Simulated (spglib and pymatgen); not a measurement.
Space group Pnma (No. 62); a = 6.4817 Å, b = 4.0439 Å, c = 6.9517 Å, α = β = γ = 90.00°

```tsv
atom	site	symmetry	x	y	z
Sc	4c	.m.	0.0052	0.7500	0.2984
Co	4c	.m.	0.1506	0.2500	0.0601
Ge	4c	.m.	0.2864	0.2500	0.3913
```

All Ge atoms are moved by 0.15 Å along [110], the rest is kept.

**Question.** What space group results, and how do the sites split?

**Answer.** Monoclinic, point group m (order 2, from 8), Pearson symbol mP12. Geometry alone; nothing is said of energy. Sites in one of the equivalent settings:

Space group Pc (No. 7); a = 4.0439 Å, b = 6.9517 Å, c = 6.4817 Å, α = β = γ = 90.00°

```
atom  site  symmetry       x       y       z
----  ----  --------  ------  ------  ------
Sc      2a         1  0.7500  0.4516  0.0052
Sc      2a         1  0.2500  0.0484  0.9948
Co      2a         1  0.7500  0.1899  0.3494
Co      2a         1  0.2500  0.6899  0.1506
Ge      2a         1  0.7304  0.1413  0.6939
Ge      2a         1  0.2304  0.3587  0.2668
```

The structure is the DFT-relaxed one (GGA, GGA+U or r2SCAN) of Materials Project entry mp-1095261. Worked out with spglib and pymatgen to 0.01 Å.
